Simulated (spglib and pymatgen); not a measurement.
The cell below is in an arbitrary setting: basis, origin, orientation and order of atoms are not standard.

```cif
data_GaGeV6
_chemical_formula_sum 'Ga1 Ge1 V6'
_space_group_name_H-M_alt 'P 1'
_space_group_IT_number 1
_cell_length_a 6.71783
_cell_length_b 8.22762
_cell_length_c 4.75022
_cell_angle_alpha 54.736
_cell_angle_beta 45.000
_cell_angle_gamma 90.000
loop_
_space_group_symop_operation_xyz
  'x, y, z'
loop_
_atom_site_label
_atom_site_type_symbol
_atom_site_fract_x
_atom_site_fract_y
_atom_site_fract_z
_atom_site_occupancy
Ga1 Ga 0.58722 0.21737 0.23077 1
Ge1 Ge 0.58722 0.71737 0.23077 1
V1 V 0.33901 0.46916 0.22719 1
V2 V 0.83543 0.96558 0.23435 1
V3 V 0.33543 0.21737 0.98256 1
V4 V 0.08722 0.71737 0.48256 1
V5 V 0.08722 0.71737 0.97898 1
V6 V 0.83901 0.21737 0.47898 1
```

Problem. Determine the space group and list the independent atoms.

Solution. Cubic, point group m-3, Pearson symbol cP8; the primitive cell holds 8 atoms. Sites, in one of the equivalent choices of origin:

Space group Pm-3 (No. 200); a = b = c = 4.750 Å, α = β = γ = 90.00°

| atom | site | symmetry | x | y | z |
|---|---|---|---|---|---|
| V | 6f | mm2.. | 0.0000 | 0.5000 | 0.2482 |
| Ga | 1b | m-3. | 0.5000 | 0.5000 | 0.5000 |
| Ge | 1a | m-3. | 0.0000 | 0.0000 | 0.0000 |

Structure: Materials Project mp-1216436, relaxed with DFT. Analysis: spglib and pymatgen, 0.01 Å.
